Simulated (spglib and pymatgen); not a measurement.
Space group P4/mbm (No. 127); a = 8.022 Å, b = 8.022 Å, c = 3.798 Å, α = 90.00°, β = 90.00°, γ = 90.00°

| atom | site | symmetry | x | y | z |
|---|---|---|---|---|---|
| Sm | 4h | m.2m | 0.1707 | 0.3293 | 0.5000 |
| Cd | 2a | 4/m.. | 0.0000 | 0.0000 | 0.0000 |
| Au | 4g | m.2m | 0.3712 | 0.1288 | 0.0000 |

Decompose the zone-centre vibrations into irreducible representations and say which are IR or Raman active.

Point group 4/mmm, 10 atoms in the primitive cell, 30 modes. Γ = 2A1g + 2A2g + 2B1g + 2B2g + 2Eg + A1u + 3A2u + 2B1u + 6Eu. Acoustic: A2u + Eu. IR active: 2A2u + 5Eu. Raman active: 2A1g + 2B1g + 2B2g + 2Eg. Silent: 2A2g + A1u + 2B1u. (Labels as in phonopy's character tables, standard setting.)

State what symmetry allows for the dielectric, piezoelectric and elastic tensors.


| Property | Result |
|---|---|
| Point group | 4/mmm |
| Centre of inversion | yes |
| Chiral (Sohncke) group | no |
| Spontaneous polarisation | forbidden |
| Dielectric tensor | 2 independent; non-zero ε11, ε22, ε33 |
| Piezoelectric tensor | all zero |
| Elastic tensor | 6 independent; non-zero C11, C12, C13, C22, C23, C33, C44, C55, C66 |

(Cartesian frame: a along x, b in the xy plane; Voigt indices.)

The structure is the DFT-relaxed one (GGA, GGA+U or r2SCAN) of Materials Project entry mp-1205933. Analysis: spglib and pymatgen, 0.01 Å.
